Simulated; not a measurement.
# What BeBrF (built on the sites of a database entry of BaBrF) distorts into, part 2 of 3

Wanted: the energy along a soft mode of BeBrF (built on the sites of a database entry of BaBrF) and the structure at the end.

DFT PBEsol, scalar-relativistic, plane waves, PAW.

So far, highest frequency on the path or at a solved wavevector (cm⁻¹): step 2 (response at finite wavevector) 638. Also lowest frequency on the path (cm⁻¹): step 2 -348.

The structure was built from a prototype and need not be the compound's stable phase.

**4. The mode frozen in, largest atomic shift 0.45 Å**

The atoms are moved along the unstable eigenvector, the largest shift by 0.45 Å, with the cell fixed.

The input, input.yaml:

```yaml
crystal:
  lattice:
    - [3.2443410384, 0.0, 0.0]
    - [0.0, 3.2443410384, 0.0]
    - [0.0, 0.0, 8.2784535916]
  atoms:
    - { symbol: Be, position: [0.5, -0.1387030508, 0.1226424927] }
    - { symbol: Be, position: [0.0, 0.6387030508, 0.8773575073] }
    - { symbol: Br, position: [0.5, -0.0080685224, 0.7050946705] }
    - { symbol: Br, position: [0.0, 0.5080685224, 0.2949053295] }
    - { symbol: F, position: [0.0, -0.0139553443, 0.0] }
    - { symbol: F, position: [0.5, 0.5139553443, 0.0] }
kpoints:
  mp_grid: { grid: [8, 8, 4] }
hamiltonian:
  xc: pbesol
scf:
  occupations: { method: gaussian, width: 0.02 }
output:
  forces: true
  stress: true
  eigenvalues: true
```

Launch:

```
$ dft run input.yaml --threads 8 --pin off --max-ram 14336MiB --backend cpu --events-out ev --progress --plain --runs-dir out
```

Numbers of over 12 decimals in the logs are rounded to 6 here.

What it wrote:

```text
[...]
Crystal: 6 atoms, lattice volume = 87.137 Å³
Basis set: ecut = 420 eV, 1707 PW (Γ), exchange–correlation on 48×48×120 points (8 copies of the dense FFT grid, shifted against one another)
Bands: 22, of which v1, the nominal top of the filled ones, is band 16 counted from 1 (15 counted from 0)
Symmetry: 4 space group operations
[...]
k-points: 90 of 256
[...]
k-point 0: bands = [... 12 lower, 4.4971, 4.6350, 4.7916, 4.8580, 8.0895, 8.4723, 10.6390, 11.3326, ... 1 higher]
  k-point 1: bands = [... 12 lower, 4.4364, 4.7011, 4.7390, 4.9021, 8.2402, 8.5560, 10.5943, 11.1516, ... 1 higher]
  k-point 2: bands = [... 12 lower, 4.3974, 4.7078, 4.7456, 4.9277, 8.3323, 8.7119, 10.5717, 10.9245, ... 1 higher]
  k-point 89: bands = [... 12 lower, 1.9014, 1.9014, 3.8447, 3.8447, 6.9171, 6.9171, 11.4402, 11.4402, ... 1 higher]
[key lines of the parts left out:]
SCF converged after 7 iterations
Free energy (F): -7257.588204 eV
Fermi energy:    6.212008 eV
P = ⅓ Tr σ = 5.9059 GPa (59.059 kbar)
```

Run time: 0.9 s. Hardware: 8 threads of AMD EPYC 9R14 (Zen 4), shared host; peak memory 0.55 GiB; 5.5 s of CPU time.

This step gave:

```
pressure                         : 5.906 GPa
gap on the k-mesh                : 1.410 eV
energy from the undistorted cell : -70.30 meV/atom
```

The energy, extrapolated to zero smearing, is -70.30 meV/atom against the undistorted cell.

The run ends at a pressure of 5.91 GPa, with forces up to 1.3 eV/Å.

**5. Energy along the mode, all amplitudes (two of the runs are shown above)**

An imaginary frequency means negative curvature, so the energy should fall and then rise again as anharmonic terms take over.

This step gave:

```
depth at the lowest point sampled  : 70.30 meV/atom
largest atomic shift at that point : 0.45 Å
```

Table of energy from the parent by largest atomic shift:

```
largest atomic shift (Å)  energy from the parent (meV/atom)
                   0.000                                  0
                   0.040                              -0.99
                   0.080                              -3.92
                   0.140                              -11.6
                   0.220                              -26.9
                   0.320                              -49.4
                   0.450                              -70.3
                   0.600                              -50.0
```

Displacement at unit largest shift by atom:

```csv
atom,x (Å),y (Å),z (Å),size
Be1,0.00,-1.00,0.00,1.00
Be2,0.00,1.00,0.00,1.00
Br3,0.00,-0.06,0.00,0.06
Br4,0.00,0.06,0.00,0.06
F5,0.00,-0.10,0.00,0.10
F6,0.00,0.10,0.00,0.10
```

The lowest of the steps tried is at 0.45 Å, 70.3 meV/atom below the parent; the bottom of the well need not coincide with a step.

**6. Relaxation from the frozen mode**

Starting from the lowest point found, all atoms and the cell are let go, so that strain and other modes of the same symmetry can join in.

Changes to input.yaml since step 4:

```diff
@@ -17,3 +17,3 @@
 scf:
-  occupations: { method: gaussian, width: 0.02 }
+  occupations: { method: fixed }
 output:
@@ -22 +22,6 @@
   eigenvalues: true
+relax:
+  adjacent_minimum: "off"
+  f_tol: 0.002
+  max_steps: 120
+  cell: { stress_tol: 0.03 }
```

What it wrote:

```text
[...]
Crystal: 6 atoms, lattice volume = 87.137 Å³
Basis set: ecut = 420 eV, 1707 PW (Γ), exchange–correlation on 48×48×120 points (8 copies of the dense FFT grid, shifted against one another)
Bands: 22, of which v1, the nominal top of the filled ones, is band 16 counted from 1 (15 counted from 0)
Symmetry: 4 space group operations
[...]
k-points: 90 of 256
[...]
SCF iter   1: F=—  HF=-7257.635350 eV  |F-HF|=—  |Δ(HF+E_count)|=         —  Δρ=1.25e-2  dr2=1.78e-1  ethr=1.77e-3  ⟨swp⟩=6.4  Hψ=10046  notcnv=0  defer=360
[...]
SCF iter   7: F=-7257.588204 eV  HF=-7257.588204 eV  |F-HF|=8.38e-9  |Δ(HF+E_count)|=   1.54e-7  Δρ=2.80e-6  dr2=7.92e-9  ethr=3.13e-10  ⟨swp⟩=12.6  Hψ=12397  notcnv=0
SCF 1 converged in 7 iterations: F = -7257.588204 eV  dr2 = 7.92e-9
[...]
relax step   1: F+E_penalty+E_count = -7257.58820373 eV  Δ(F+E_penalty+E_count) = +0.000e0 eV  max|allowed force component| = 1.255e0 eV/Å  Δτ_max = 0.0000 Å  P = +5.906 GPa  Ω = 87.137 Å³  (7 SCF iters, dr2 threshold 1.00e-7 eV, accepted)
Crystal: 6 atoms, lattice volume = 92.250 Å³
Basis set: ecut = 420 eV, 1809 PW (Γ), exchange–correlation on 48×48×120 points (8 copies of the dense FFT grid, shifted against one another)
[...]
iter 1 solved again at ethr=2.38e-4 eV; its pass at ethr=3.10e-3 eV (dr2=7.62e-2 eV) is discarded
[...]
SCF iter   7: F=-7258.219083 eV  HF=-7258.219083 eV  |F-HF|=3.13e-9  |Δ(HF+E_count)|=   2.85e-7  Δρ=5.72e-6  dr2=3.76e-8  ethr=1.87e-9  ⟨swp⟩=12.3  Hψ=11647  notcnv=0
SCF 2 converged in 7 iterations: F = -7258.219083 eV  dr2 = 3.76e-8
[...]
relax step   2: F+E_penalty+E_count = -7258.21908306 eV  Δ(F+E_penalty+E_count) = -6.309e-1 eV  max|allowed force component| = 9.083e-1 eV/Å  Δτ_max = 0.1473 Å  P = +1.453 GPa  Ω = 92.250 Å³  energy of the carried Pulay correction = -8.787e-3 eV  (7 SCF iters, dr2 threshold 6.00e-7 eV, accepted)
Crystal: 6 atoms, lattice volume = 95.671 Å³
Basis set: ecut = 420 eV, 1863 PW (Γ), exchange–correlation on 48×48×120 points (8 copies of the dense FFT grid, shifted against one another)
[...]
SCF iter   7: F=-7258.870230 eV  HF=-7258.870230 eV  |F-HF|=1.62e-8  |Δ(HF+E_count)|=   2.52e-7  Δρ=1.08e-5  dr2=8.57e-8  ethr=1.87e-9  ⟨swp⟩=12.9  Hψ=12512  notcnv=0
SCF 3 converged in 7 iterations: F = -7258.870230 eV  dr2 = 8.57e-8
relax step   3: F+E_penalty+E_count = -7258.87023041 eV  Δ(F+E_penalty+E_count) = -6.511e-1 eV  max|allowed force component| = 7.300e-1 eV/Å  Δτ_max = 0.1673 Å  P = +1.880 GPa  Ω = 95.671 Å³  energy of the carried Pulay correction = -1.439e-2 eV  (7 SCF iters, dr2 threshold 6.00e-7 eV, accepted)
[... from here on, the SCF cycles and remarks between the steps are left out ...]
relax step   4: F+E_penalty+E_count = -7259.11581080 eV  Δ(F+E_penalty+E_count) = -2.456e-1 eV  max|allowed force component| = 5.940e-1 eV/Å  Δτ_max = 0.1387 Å  P = +0.501 GPa  Ω = 98.723 Å³  energy of the carried Pulay correction = -1.922e-2 eV  (6 SCF iters, dr2 threshold 6.00e-7 eV, accepted)
relax step   5: F+E_penalty+E_count = -7259.22087598 eV  Δ(F+E_penalty+E_count) = -1.051e-1 eV  max|allowed force component| = 2.654e-1 eV/Å  Δτ_max = 0.0994 Å  P = -0.406 GPa  Ω = 102.357 Å³  energy of the carried Pulay correction = -2.477e-2 eV  (7 SCF iters, dr2 threshold 6.00e-7 eV, accepted)
relax step   6: F+E_penalty+E_count = -7259.25421006 eV  Δ(F+E_penalty+E_count) = -3.333e-2 eV  max|allowed force component| = 1.958e-1 eV/Å  Δτ_max = 0.0886 Å  P = -1.260 GPa  Ω = 103.313 Å³  energy of the carried Pulay correction = -2.619e-2 eV  (6 SCF iters, dr2 threshold 6.00e-7 eV, accepted)
relax step   7: F+E_penalty+E_count = -7259.29649182 eV  Δ(F+E_penalty+E_count) = -4.228e-2 eV  max|allowed force component| = 1.046e-1 eV/Å  Δτ_max = 0.1327 Å  P = -0.034 GPa  Ω = 100.784 Å³  energy of the carried Pulay correction = -2.239e-2 eV  (6 SCF iters, dr2 threshold 6.00e-7 eV, accepted)
relax step   8: F+E_penalty+E_count = -7259.31193258 eV  Δ(F+E_penalty+E_count) = -1.544e-2 eV  max|allowed force component| = 9.106e-2 eV/Å  Δτ_max = 0.0796 Å  P = -0.264 GPa  Ω = 101.950 Å³  energy of the carried Pulay correction = -2.416e-2 eV  (6 SCF iters, dr2 threshold 6.00e-7 eV, accepted)
relax step   9: F+E_penalty+E_count = -7259.31895060 eV  Δ(F+E_penalty+E_count) = -7.018e-3 eV  max|allowed force component| = 2.432e-1 eV/Å  Δτ_max = 0.1795 Å  P = -0.236 GPa  Ω = 103.655 Å³  energy of the carried Pulay correction = -2.670e-2 eV  (7 SCF iters, dr2 threshold 6.00e-7 eV, accepted)
relax step  10: F+E_penalty+E_count = -7259.32752335 eV  Δ(F+E_penalty+E_count) = -8.573e-3 eV  max|allowed force component| = 3.399e-2 eV/Å  Δτ_max = 0.0299 Å  P = +0.003 GPa  Ω = 103.422 Å³  energy of the carried Pulay correction = -2.635e-2 eV  (6 SCF iters, dr2 threshold 6.00e-7 eV, accepted)
relax step  11: F+E_penalty+E_count = -7259.33019637 eV  Δ(F+E_penalty+E_count) = -2.673e-3 eV  max|allowed force component| = 1.458e-1 eV/Å  Δτ_max = 0.0483 Å  P = -0.148 GPa  Ω = 103.155 Å³  energy of the carried Pulay correction = -2.596e-2 eV  (6 SCF iters, dr2 threshold 6.00e-7 eV, accepted)
relax step  12: F+E_penalty+E_count = -7259.32982945 eV  Δ(F+E_penalty+E_count) = +3.669e-4 eV  max|allowed force component| = 1.565e-1 eV/Å  Δτ_max = 0.0352 Å  P = +0.191 GPa  Ω = 103.364 Å³  energy of the carried Pulay correction = -2.627e-2 eV  (6 SCF iters, dr2 threshold 6.00e-7 eV, rejected (line search))
relax step  13: F+E_penalty+E_count = -7259.33167054 eV  Δ(F+E_penalty+E_count) = -1.474e-3 eV  max|allowed force component| = 1.364e-2 eV/Å  Δτ_max = 0.0168 Å  P = +0.027 GPa  Ω = 103.237 Å³  energy of the carried Pulay correction = -2.608e-2 eV  (9 SCF iters, accepted)
relax step  14: F+E_penalty+E_count = -7259.33244359 eV  Δ(F+E_penalty+E_count) = -7.730e-4 eV  max|allowed force component| = 3.502e-2 eV/Å  Δτ_max = 0.0607 Å  P = -0.126 GPa  Ω = 103.477 Å³  energy of the carried Pulay correction = -2.643e-2 eV  (8 SCF iters, dr2 threshold 1.16e-8 eV, accepted)
relax step  15: F+E_penalty+E_count = -7259.33313860 eV  Δ(F+E_penalty+E_count) = -6.950e-4 eV  max|allowed force component| = 2.665e-2 eV/Å  Δτ_max = 0.0343 Å  P = +0.095 GPa  Ω = 103.446 Å³  energy of the carried Pulay correction = -2.639e-2 eV  (7 SCF iters, dr2 threshold 1.22e-7 eV, accepted)
[...]
relax step  36: F+E_penalty+E_count = -7259.87117637 eV  Δ(F+E_penalty+E_count) = -3.312e-2 eV  max|allowed force component| = 3.482e-3 eV/Å  Δτ_max = 0.0000 Å  P = +0.182 GPa  Ω = 127.309 Å³  stress off target by 5.76e-1 GPa  SCF on the basis re-selected at this cell (its energy is not comparable with the rows above)  (7 SCF iters)
relax step  37: F+E_penalty+E_count = -7259.87606383 eV  Δ(F+E_penalty+E_count) = -4.887e-3 eV  max|allowed force component| = 7.770e-2 eV/Å  Δτ_max = 0.0274 Å  P = +0.168 GPa  Ω = 128.355 Å³  energy of the carried Pulay correction = -1.909e-3 eV  (6 SCF iters, dr2 threshold 6.00e-7 eV, accepted)
relax step  38: F+E_penalty+E_count = -7259.84647542 eV  Δ(F+E_penalty+E_count) = +2.959e-2 eV  max|allowed force component| = 2.496e-1 eV/Å  Δτ_max = 0.0491 Å  P = -0.385 GPa  Ω = 133.920 Å³  energy of the carried Pulay correction = -1.127e-2 eV  (7 SCF iters, dr2 threshold 3.77e-7 eV, rejected (line search))
relax step  39: F+E_penalty+E_count = -7259.87559814 eV  Δ(F+E_penalty+E_count) = +4.657e-4 eV  max|allowed force component| = 1.173e-2 eV/Å  Δτ_max = 0.0127 Å  P = +0.034 GPa  Ω = 130.410 Å³  energy of the carried Pulay correction = -5.009e-3 eV  (9 SCF iters, accepted)
relax step  40: F+E_penalty+E_count = -7259.87498392 eV  Δ(F+E_penalty+E_count) = +6.142e-4 eV  max|allowed force component| = 2.064e-2 eV/Å  Δτ_max = 0.0058 Å  P = +0.011 GPa  Ω = 130.826 Å³  energy of the carried Pulay correction = -5.661e-3 eV  (6 SCF iters, dr2 threshold 8.61e-9 eV, accepted)
relax step  41: F+E_penalty+E_count = -7259.87468250 eV  Δ(F+E_penalty+E_count) = +3.014e-4 eV  max|allowed force component| = 5.663e-4 eV/Å  Δτ_max = 0.0047 Å  P = -0.000 GPa  Ω = 131.041 Å³  energy of the carried Pulay correction = -6.007e-3 eV  (6 SCF iters, dr2 threshold 2.66e-8 eV, accepted)
relax step  42: F+E_penalty+E_count = -7259.88358132 eV  Δ(F+E_penalty+E_count) = -8.899e-3 eV  max|allowed force component| = 1.297e-3 eV/Å  Δτ_max = 0.0000 Å  P = +0.055 GPa  Ω = 131.041 Å³  stress off target by 1.98e-1 GPa  SCF on the basis re-selected at this cell (its energy is not comparable with the rows above)  (7 SCF iters)
relax step  43: F+E_penalty+E_count = -7259.88333529 eV  Δ(F+E_penalty+E_count) = +2.460e-4 eV  max|allowed force component| = 8.712e-3 eV/Å  Δτ_max = 0.0069 Å  P = +0.040 GPa  Ω = 132.169 Å³  energy of the carried Pulay correction = -1.644e-3 eV  (6 SCF iters, dr2 threshold 9.85e-8 eV, accepted)
relax step  44: F+E_penalty+E_count = -7259.88176298 eV  Δ(F+E_penalty+E_count) = +1.572e-3 eV  max|allowed force component| = 1.647e-1 eV/Å  Δτ_max = 0.0121 Å  P = -0.239 GPa  Ω = 132.476 Å³  energy of the carried Pulay correction = -2.166e-3 eV  (6 SCF iters, dr2 threshold 9.48e-9 eV, rejected (line search))
relax step  45: F+E_penalty+E_count = -7259.88321456 eV  Δ(F+E_penalty+E_count) = +1.207e-4 eV  max|allowed force component| = 2.852e-3 eV/Å  Δτ_max = 0.0040 Å  P = +0.015 GPa  Ω = 132.311 Å³  energy of the carried Pulay correction = -1.895e-3 eV  (8 SCF iters, accepted)
relax step  46: F+E_penalty+E_count = -7259.88316516 eV  Δ(F+E_penalty+E_count) = +4.941e-5 eV  max|allowed force component| = 4.216e-4 eV/Å  Δτ_max = 0.0038 Å  P = +0.002 GPa  Ω = 132.344 Å³  energy of the carried Pulay correction = -1.989e-3 eV  (6 SCF iters, dr2 threshold 2.30e-9 eV, accepted)
relax step  47: F+E_penalty+E_count = -7259.88313868 eV  Δ(F+E_penalty+E_count) = +2.648e-5 eV  max|allowed force component| = 1.801e-3 eV/Å  Δτ_max = 0.0024 Å  P = -0.005 GPa  Ω = 132.345 Å³  energy of the carried Pulay correction = -2.020e-3 eV  (7 SCF iters, accepted)
relax step  48: F+E_penalty+E_count = -7259.88566783 eV  Δ(F+E_penalty+E_count) = -2.529e-3 eV  max|allowed force component| = 1.805e-3 eV/Å  Δτ_max = 0.0000 Å  P = +0.011 GPa  Ω = 132.345 Å³  stress off target by 6.47e-2 GPa  SCF on the basis re-selected at this cell (its energy is not comparable with the rows above)  (6 SCF iters)
relax step  49: F+E_penalty+E_count = -7259.88398958 eV  Δ(F+E_penalty+E_count) = +1.678e-3 eV  max|allowed force component| = 5.452e-2 eV/Å  Δτ_max = 0.0230 Å  P = +0.027 GPa  Ω = 132.342 Å³  energy of the carried Pulay correction = -3.789e-4 eV  (7 SCF iters, dr2 threshold 1.05e-8 eV, rejected (line search))
relax step  50: F+E_penalty+E_count = -7259.88581159 eV  Δ(F+E_penalty+E_count) = -1.438e-4 eV  max|allowed force component| = 1.310e-2 eV/Å  Δτ_max = 0.0077 Å  P = +0.070 GPa  Ω = 132.222 Å³  energy of the carried Pulay correction = +4.104e-5 eV  (9 SCF iters, accepted)
relax step  51: F+E_penalty+E_count = -7259.88554526 eV  Δ(F+E_penalty+E_count) = +2.663e-4 eV  max|allowed force component| = 6.075e-3 eV/Å  Δτ_max = 0.0052 Å  P = +0.008 GPa  Ω = 132.462 Å³  energy of the carried Pulay correction = -3.491e-4 eV  (5 SCF iters, dr2 threshold 5.98e-8 eV, accepted)
relax step  52: F+E_penalty+E_count = -7259.88559433 eV  Δ(F+E_penalty+E_count) = -4.907e-5 eV  max|allowed force component| = 5.674e-4 eV/Å  Δτ_max = 0.0016 Å  P = +0.000 GPa  Ω = 132.444 Å³  energy of the carried Pulay correction = -3.125e-4 eV  (6 SCF iters, dr2 threshold 2.59e-9 eV, accepted)
[...]
SCF iter   6: F=-7259.885984 eV  HF=-7259.885984 eV  |F-HF|=1.82e-12  |Δ(HF+E_count)|=  6.00e-11  Δρ=3.47e-8  dr2=2.73e-12  ethr=1.00e-12  ⟨swp⟩=13.8  Hψ=14402  notcnv=0
SCF 53 converged in 6 iterations: F = -7259.885984 eV  dr2 = 2.73e-12
relax step  53: F+E_penalty+E_count = -7259.88598354 eV  Δ(F+E_penalty+E_count) = -3.892e-4 eV  max|allowed force component| = 4.626e-4 eV/Å  Δτ_max = 0.0000 Å  P = +0.004 GPa  Ω = 132.444 Å³  stress off target by 2.21e-2 GPa  SCF on the basis re-selected at this cell (its energy is not comparable with the rows above)  (6 SCF iters)
[...]
SCF converged after 6 iterations
Free energy (F): -7259.885984 eV
[...]
Internal energy: -7259.885984 eV  (E = F + TS)
E sigma→0 (E₀):  -7259.885984 eV
Fermi energy:    -0.667548 eV
[...]
--- Forces (eV/Å), atoms counted from 1 ---
  atom   1  Be    -0.00000000    -0.00007889    -0.00046264
  atom   2  Be     0.00000000     0.00007889     0.00046264
  atom   3  Br     0.00000000    -0.00000078    -0.00013476
  atom   4  Br     0.00000000     0.00000078     0.00013476
  atom   5  F      0.00000000     0.00002649     0.00013407
  atom   6  F     -0.00000000    -0.00002649    -0.00013407
  max |Σ_I F_I| component: 0.00e0 eV/Å
--- Stress (GPa, compression-positive) ---
        0.003183      -0.000000       0.000000
       -0.000000       0.022069       0.000801
        0.000000       0.000801      -0.012006
  P = ⅓ Tr σ = 0.0044 GPa (0.044 kbar)
--- Band table (eV; the first three rows and the last of 90) ---
  k-point 0: bands = [... 12 lower, -1.4195, -1.4123, -0.9896, -0.9465, 4.6717, 5.8500, 7.0193, 7.4136, ... 2 higher]
  k-point 1: bands = [... 12 lower, -1.6384, -1.1868, -1.0327, -0.9029, 4.9081, 5.8098, 6.9862, 7.3084, ... 2 higher]
  k-point 2: bands = [... 12 lower, -1.7285, -1.0894, -1.0568, -0.8784, 5.2724, 5.6579, 6.9555, 7.1585, ... 2 higher]
  k-point 89: bands = [... 12 lower, -1.4735, -1.4735, -0.8918, -0.8918, 5.3888, 5.3888, 6.8560, 6.8560, ... 2 higher]
--- Relaxed structure (47 steps of the walk, 43 accepted, 6 SCFs on fresh bases) ---
  F+E_penalty+E_count = -7259.88598354 eV   max|allowed force component| = 4.626e-4 eV/Å   (the final SCF, on the basis selected at the relaxed cell)
  cell:  # Å, volume = 132.4442 Å³
    - [3.390967, 0, 0]
    - [0, 4.941924, -0.000825712]
    - [0, -0.00210694, 7.903387]
  atoms:
    - { symbol: Be, position: [0.5, -0.499874, 0.143562] }
    - { symbol: Be, position: [0, 0.999874, 0.856438] }
    - { symbol: Br, position: [0.5, -0.000196212, 0.689162] }
    - { symbol: Br, position: [0, 0.500196, 0.310838] }
    - { symbol: F, position: [0, -2.162723368944062e-6, 0.034494] }
    - { symbol: F, position: [0.5, 0.500002, -0.034494] }
```

It took 56 s on 8 threads; peak memory 0.72 GiB; 6.6 min of CPU time.

Relaxation path (22 of 53):

```csv
step,energy less that of the first step (eV),largest force component (eV/Å),pressure (GPa),volume (Å³)
1,0.0000,1.2554,5.91,87.14
3,-1.2820,0.7300,1.88,95.67
6,-1.6660,0.1958,-1.26,103.31
8,-1.7237,0.0911,-0.26,101.95
11,-1.7420,0.1458,-0.15,103.15
13,-1.7435,0.0136,0.03,103.24
16,-1.7450,0.0354,-0.06,103.54
18,-1.7451,0.0003,0.00,103.49
21,-2.0655,0.0694,1.36,109.00
23,-2.1175,0.1135,-0.49,119.51
26,-2.1337,0.0067,-0.02,117.58
28,-2.1336,0.0002,0.00,117.60
31,-2.2533,0.0562,-0.04,125.71
33,-2.2508,0.0027,0.00,126.94
36*,-2.2830,0.0035,0.18,127.31
38,-2.2583,0.2496,-0.39,133.92
41,-2.2865,0.0006,0.00,131.04
43,-2.2951,0.0087,0.04,132.17
46,-2.2950,0.0004,0.00,132.34
48*,-2.2975,0.0018,0.01,132.35
51,-2.2973,0.0061,0.01,132.46
53*,-2.2978,0.0005,0.00,132.44
```

Relaxation steps marked * repeat the geometry before them on a plane-wave basis chosen anew for their cell, so energy and pressure can jump there. Other such steps can lie between the rows shown. Relaxation steps 12, 38, 44, 49 were tried and not accepted.

Forces are held to the 4 operations that the run works with; a distortion that breaks them can't arise in this run.

| cell as run | before | after | change |
| --- | --- | --- | --- |
| a (Å) | 3.244 | 3.391 | +4.5 % |
| b (Å) | 3.244 | 4.942 | +52.3 % |
| c (Å) | 8.278 | 7.903 | -4.5 % |
| α (°) | 90.00 | 90.02 | +0.0 % |
| volume (Å³/atom) | 14.52 | 22.07 | +52.0 % |

The atoms that moved most (Å, as changes of fractional coordinates times the final cell):

| atom | dx | dy | dz | length |
| --- | --- | --- | --- | --- |
| Be2 | 0.000 | 1.785 | -0.166 | 1.793 |
| Be1 | 0.000 | -1.785 | 0.166 | 1.793 |
| F6 | 0.000 | -0.069 | -0.273 | 0.281 |
| F5 | 0.000 | 0.069 | 0.273 | 0.281 |
| Br4 | 0.000 | -0.039 | 0.126 | 0.132 |
| Br3 | 0.000 | 0.039 | -0.126 | 0.132 |

The relaxed structure:

```xyz
6
Lattice="3.3910 0.0000 0.0000 0.0000 4.9419 -0.0008 0.0000 -0.0021 7.9034" Properties=species:S:1:pos:R:3 pbc="T T T"
Be    1.6955   -2.4706    1.1350
Be    0.0000    4.9395    6.7679
Br    1.6955   -0.0024    5.4467
Br    0.0000    2.4713    2.4563
F     0.0000   -0.0001    0.2726
F     1.6955    2.4710   -0.2730
```

Numbers from this step:

- pressure: 0.004415 GPa
- gap on the k-mesh: 5.339 eV
- volume per atom: 22.07 Å³

The distorted start has space group P2_1/m; the relaxation ends in Pmmn.

(Part 2 of 3 ends here.)

[Logs are printed without paths, hosts, clocks, repeated set-up lines and the standing remarks that a program may print on its own settings, such as how far it seeks lower states.]

[Hosts, paths, dates, database ids (printed as entryN), source tags and the programs' standing remarks are cut or masked in the printed files.]
